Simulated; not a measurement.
Input and output of a self-consistent single point for K2LiAlP2 (Ibam, 12 atoms in the cell) (unnamed code).

Method: r2SCAN, default PAW files made with PBE (plane waves; the unnamed code).

```
K2LiAlP2
1.0
   -3.08128     7.45596     3.06210
    3.08128    -7.45596     3.06210
    3.08128     7.45596    -3.06210
K Li Al P
4 2 2 4
Direct
  0.82685   0.27270   0.09955
  0.17315   0.72730   0.90045
  0.67315   0.77270   0.44585
  0.32685   0.22730   0.55415
  0.25000   0.75000   0.50000
  0.75000   0.25000   0.50000
  0.25000   0.25000   0.00000
  0.75000   0.75000   0.00000
  0.91164   0.77895   0.69059
  0.08836   0.22105   0.30941
  0.58836   0.27895   0.86731
  0.41164   0.72105   0.13269
```

Reference input (self-consistent single point, DFT, r2SCAN, plane waves, default PAW files made with PBE): basis.ecutwfc = 36.7 Ry; kpoints.mp_grid.grid = 3 3 3; hamiltonian.xc = r2scan; hamiltonian.pseudopotentials = {kind: paw} (the program's default PAW files); scf.occupations.method = gaussian; scf.occupations.width = 0.0007 Ry. This run's input differs from it in these lines:

Input for the unnamed code:
```diff
@@ -19,3 +19,3 @@
 basis:
-  ecutwfc: 36.7 Ry
+  ecutwfc: 14.7 Ry
 kpoints:
```

The program printed (abridged):

```
SCF iter   1: F=—  HF=-10700.050249 eV  |F-HF|=—  |Δ(HF+E_count)|=         —  Δρ=1.79e-2  dr2=3.96e-1  dr2_τ=3.43e-1  ethr=1.77e-3  ⟨swp⟩=8.8  Hψ=1776  notcnv=0  defer=6
all-band conjugate gradients solve this SCF's bands
preconditioner: auto → Resta (q_TF=auto, 2.153 Å⁻¹)
SCF iter   2: F=—  HF=-10700.246254 eV  |F-HF|=—  |Δ(HF+E_count)|=   1.96e-1  Δρ=8.41e-3  dr2=7.67e-2  dr2_τ=1.46e-2  ethr=5.82e-4  ⟨swp⟩=2.0  Hψ=710  notcnv=0  defer=41
   [... lines left out ...]
SCF iter   5: F=—  HF=-10700.269560 eV  |F-HF|=—  |Δ(HF+E_count)|=   1.42e-4  Δρ=6.96e-5  dr2=2.51e-5  dr2_τ=1.76e-6  ethr=6.97e-7  ⟨swp⟩=3.0  Hψ=622  notcnv=0  defer=41
SCF iter   6: F=—  HF=-10700.269557 eV  |F-HF|=—  |Δ(HF+E_count)|=   2.54e-6  Δρ=2.13e-5  dr2=2.34e-6  dr2_τ=1.25e-7  ethr=3.69e-8  ⟨swp⟩=2.0  Hψ=456  notcnv=0  defer=41
SCF iter   7: F=-10700.269558 eV  HF=-10700.269558 eV  |F-HF|=9.14e-9  |Δ(HF+E_count)|=   7.77e-7  Δρ=3.61e-6  dr2=5.18e-8  dr2_τ=2.60e-9  ethr=1.47e-10  ⟨swp⟩=10.8  Hψ=1944  notcnv=0
SCF 1 converged in 7 iterations: F = -10700.269558 eV  dr2 = 5.18e-8
Free energy (F): -10700.269558 eV
Internal energy: -10700.269558 eV  (E = F + TS)
E sigma→0 (E₀):  -10700.269558 eV
Fermi energy:    5.885092 eV
--- Forces (eV/Å), atoms counted from 1 ---
  atom   1  K      0.00987389    -0.01773661    -0.00000000
  atom   2  K     -0.00987389     0.01773661     0.00000000
  atom   3  K      0.00987389     0.01773661    -0.00000000
  atom   4  K     -0.00987389    -0.01773661     0.00000000
  atom   5  Li    -0.00000000     0.00000000    -0.00000000
  atom   6  Li     0.00000000     0.00000000     0.00000000
  atom   7  Al    -0.00000000     0.00000000    -0.00000000
  atom   8  Al     0.00000000     0.00000000     0.00000000
  atom   9  P      0.01229616     0.04579070    -0.00000000
   [... lines left out ...]
  atom  12  P     -0.01229616     0.04579070     0.00000000
--- Stress (GPa, compression-positive) ---
       -0.152383       0.000000      -0.000000
        0.000000      -0.530306      -0.000000
       -0.000000      -0.000000      -0.288180
  P = ⅓ Tr σ = -0.3236 GPa (-3.236 kbar)
  The stress holds the Pulay correction. Without it, at fixed plane waves, as pw.x and ABINIT print it: P = -16.4613 GPa
```

The run converged in 7 iterations. Against the reference run the free energy goes up by 574 meV/atom, the pressure goes from -0.74 to -0.32 GPa, the largest force goes from 0.126 to 0.047 eV/Å and the gap on the mesh goes from 2.325 to 2.400 eV.

The starting cell comes from a database of computed structures (which also holds hypothetical and non-ambient phases and stackings), without a prior relaxation at this level. The unnamed code's pressure includes its estimate of the finite-basis (Pulay) stress. Without the estimate this run gives -16.46 GPa. The cutoff lies below the one recommended for these files.
